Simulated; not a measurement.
A thermal frame of MgO (rock salt), cell Mg32O32, started from the crystal [in the run: it stayed crystalline]. All values below come from r2SCAN (plane waves, PAW).

| Item | Result |
|---|---|
| plane-wave cutoff | 500 eV |
| k-points | Γ only |
| spin | not polarised; no spin-orbit coupling |

A check of the k-sampling: on the last frame of the same run a denser mesh moved the r2SCAN forces by 0.004 eV/Å rms, the static pressure by -0.04 GPa and the free energy by -8 meV/atom.

```xyz
64
Lattice="8.4445 0.0000 0.0000 0.0000 8.4445 0.0000 0.0000 0.0000 8.4445" Properties=species:S:1:pos:R:3:forces:R:3 pbc="T T T"
O     2.3383   -0.2694    0.1657   0.453  -0.370  -0.348
O     2.3135    1.7686    2.1656   0.365   0.663   0.791
O     0.3130   -0.3016    2.1928  -0.869   0.051   0.433
O     0.2115    1.8405    0.1645  -0.078  -0.207  -0.179
Mg    0.2163   -0.3006    0.0313  -0.101  -0.098   1.432
Mg    0.1716    1.8581    2.2688   0.742  -0.668   0.029
Mg    2.3458   -0.2548    2.2150  -0.213  -0.715   0.213
Mg    2.1985    1.7758    0.1207   1.227   0.084   0.049
O     2.2959   -0.3630    4.3528   0.510   1.002   0.262
O     2.3558    1.7992    6.4693   0.049   0.226   0.310
O     0.2730   -0.2224    6.5114  -0.192  -0.318  -0.455
O     0.2084    1.9067    4.3843   0.606  -1.250  -0.018
Mg    0.2656   -0.2393    4.4906  -0.294  -0.336  -1.000
Mg    0.2504    1.8450    6.5123  -0.529   0.101  -0.430
Mg    2.3512   -0.2162    6.5433   0.155  -0.913  -0.362
Mg    2.3673    1.7113    4.3065  -0.843   1.077   0.609
O     2.3258    3.9639    0.1248   0.079  -0.467   0.411
O     2.3491    6.0426    2.3494  -0.101  -0.274  -1.174
O     0.2822    3.8923    2.2577  -0.532   0.817  -0.048
O     0.1917    6.0961    0.0277   0.347  -0.417   1.088
Mg    0.3109    3.9493    0.1327  -1.674   0.262   0.207
Mg    0.2501    6.0393    2.3754  -0.020   0.444  -0.732
Mg    2.2320    3.8340    2.2028   1.053   0.779   0.788
Mg    2.3317    6.0143    0.1703  -0.208   0.746   0.008
O     2.2272    3.9030    4.5097   1.062   0.086  -0.991
O     2.3097    5.9903    6.5128   0.325   0.319  -0.042
O     0.0972    3.8382    6.6094   1.119   0.952  -1.071
O     0.1941    6.0277    4.4074   0.368  -0.044   0.005
Mg    0.2051    3.9210    4.4308  -0.242  -0.159   0.117
Mg    0.1997    5.9669    6.4549   0.071   0.186   0.240
Mg    2.3773    3.9503    6.5575  -0.599  -0.654  -0.942
Mg    2.3206    6.0359    4.3499  -0.078  -0.210   0.510
O     6.4860   -0.2467    0.1620   0.738  -0.355  -0.216
O     6.6835    1.8498    2.3370  -1.661  -0.001  -0.909
O     4.5721   -0.2830    2.3021  -1.076   0.064  -0.276
O     4.4887    1.8622    0.1342  -0.345  -0.313   0.283
Mg    4.4681   -0.2933    0.1846  -0.234   0.299  -0.260
Mg    4.4499    1.8919    2.2281   0.324  -0.603   0.045
Mg    6.6320   -0.2734    2.2554   0.074  -0.028   0.250
Mg    6.5399    1.8561    0.1764   0.504  -0.023  -0.189
O     6.6552   -0.2895    4.3457  -0.692   0.139   0.363
O     6.5877    1.7781    6.4587  -0.613  -0.050   0.199
O     4.4270   -0.3065    6.4455   0.130   0.181   0.235
O     4.3962    1.8609    4.2820   0.231  -0.634   0.634
Mg    4.4047   -0.2693    4.4034   0.403  -0.510  -0.574
Mg    4.5314    1.8504    6.4344  -0.642  -0.627   0.488
Mg    6.5673   -0.3632    6.4486  -0.153   0.909   0.191
Mg    6.5721    1.7565    4.3644   0.211   0.830   0.047
O     6.5910    3.9957    0.2042  -0.639  -0.425  -0.192
O     6.6065    6.0360    2.3250  -0.285   0.136  -0.516
O     4.3794    3.9672    2.2464   0.137  -0.573   0.221
O     4.4746    6.0146    0.1895  -0.567   0.250  -0.453
Mg    4.3830    3.8785    0.1767   0.821   0.541  -0.073
Mg    4.4699    6.0028    2.2506  -0.290   0.443   0.536
Mg    6.5933    4.0052    2.2533   0.007  -0.646   0.361
Mg    6.4973    6.1205    0.1745   0.922  -0.819  -0.304
O     6.5247    3.8973    4.4227  -0.099   0.345  -0.523
O     6.5997    6.1062    6.3888  -0.809  -0.669   1.003
O     4.4691    3.8720    6.4977  -0.408   0.591   0.063
O     4.4314    6.0339    4.4152  -0.134  -0.129  -0.421
Mg    4.3412    3.9045    4.3756   0.608   0.305  -0.195
Mg    4.3822    5.9691    6.4396   0.562   0.694   0.386
Mg    6.5020    3.8868    6.4974   0.716   0.389   0.039
Mg    6.5162    6.0751    4.3746   0.302  -0.403   0.044
```

Question: At which temperature was this frame sampled?
A) 510 K
B) 300 K
C) 1470 K
D) 870 K

Answer: B, 300 K. The rms force component is 0.55 eV/Å.
